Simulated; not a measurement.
## A computed optical spectrum

Method: PBE, independent particles, without spin-orbit coupling, line width 0.15 eV (Gaussian); metals get a typed carrier damping. The response is along the first axis of the cell.

E (eV), Im ε and a bar:
```
     0.50      37.22 ##############################
     0.75      33.88 ###########################
     1.00      24.99 ####################
     1.25      19.30 ################
     1.50      15.98 #############
     1.75      13.69 ###########
     2.00      10.33 ########
     2.25       6.18 #####
     2.50       5.47 ####
     2.75       4.03 ###
     3.00       2.25 ##
     3.25       1.51 #
     3.50       2.69 ##
     3.75       2.66 ##
     4.00       2.03 ##
     4.25       1.78 #
     4.50       1.86 #
     4.75       1.66 #
     5.00       1.29 #
     5.25       0.77 #
     5.50       0.58 
     5.75       0.87 #
     6.00       0.84 #
     6.25       0.55 
     6.50       0.39 
     6.75       0.35 
     7.00       0.26 
     7.25       0.23 
     7.50       0.21 
     7.75       0.20 
     8.00       0.17 
     8.25       0.13 
     8.50       0.12 
     8.75       0.12 
     9.00       0.12 
     9.25       0.12 
     9.50       0.14 
     9.75       0.15 
    10.00       0.08 
    10.25       0.05 
    10.50       0.04 
    10.75       0.03 
    11.00       0.03 
    11.25       0.05 
    11.50       0.07 
    11.75       0.05 
    12.00       0.04 
    12.25       0.03 
    12.50       0.03 
    12.75       0.03 
    13.00       0.03 
    13.25       0.02 
    13.50       0.03 
    13.75       0.12 
    14.00       0.53 
    14.25       1.02 #
    14.50       3.36 ###
    14.75       4.52 ####
    15.00       3.58 ###
    15.25       2.34 ##
    15.50       1.42 #
    15.75       0.77 #
    16.00       1.20 #
```

All candidates were run at this level. Which one is shown?
A. BaTiO3 (Pm-3m)
B. BaHfO3 (P4mm)
C. BaCa2As2 (P-3m1)
D. Ba (Im-3m)

D. Ba (Im-3m): a metal, with a Drude term, main peak of the conductivity above 1 eV at 14.71 eV. The others: BaTiO3 (Pm-3m), least direct gap 1.91 eV, ε∞ = 6.84 along the first axis, strongest peak along the first axis at 4.15 eV; BaCa2As2 (P-3m1), least direct gap 1.55 eV, ε∞ = 8.13 along the first axis, strongest peak along the first axis at 3.91 eV; BaHfO3 (P4mm), least direct gap 3.77 eV, ε∞ = 4.83 along the first axis, strongest peak along the first axis at 6.68 eV.

Note: cells built here by substitution need not match a known phase.

Wall times in the study that this comes from, which may hold more runs than are used here (PBE, cutoff 420 eV), on shared hosts:

| run | formula | atoms | k-mesh | dense mesh | hardware | wall time |
| --- | --- | --- | --- | --- | --- | --- |
| SCF and bands | Ba | 1 | 6×6×6 | – | 4 threads of Arm Neoverse V1 | 0.65 s |
| SCF and optical response | Ba | 1 | 8×8×8 | 10×10×10 | 4 threads of Arm Neoverse V1 | 8.5 s |
| SCF and bands | BaTiO3 | 5 | 6×6×6 | – | 4 threads of Intel Xeon Platinum 8488C (Sapphire Rapids) | 1.1 s |
| SCF and optical response | BaTiO3 | 5 | 6×6×6 | 8×8×8 | 4 threads of Intel Xeon Platinum 8488C (Sapphire Rapids) | 9.3 s |
| cell relaxation | BaCa2As2 | 5 | 5×5×3 | – | 4 threads of Intel Xeon Platinum 8488C (Sapphire Rapids) | 5.8 s |
| SCF and bands | BaCa2As2 | 5 | 5×5×3 | – | 4 threads of Intel Xeon Platinum 8488C (Sapphire Rapids) | 2.3 s |
| SCF and optical response | BaCa2As2 | 5 | 5×5×3 | 9×9×4 | 4 threads of Intel Xeon Platinum 8488C (Sapphire Rapids) | 78 s |
| SCF and bands | BaHfO3 | 5 | 6×6×6 | – | 4 threads of Arm Neoverse V2 | 4.9 s |
| SCF and optical response | BaHfO3 | 5 | 6×6×6 | 6×6×6 | 4 threads of Arm Neoverse V2 | 50 s |

[Logs are printed without paths, hosts, clocks, repeated set-up lines and the standing remarks that a program may print on its own settings, such as how far it seeks lower states.]
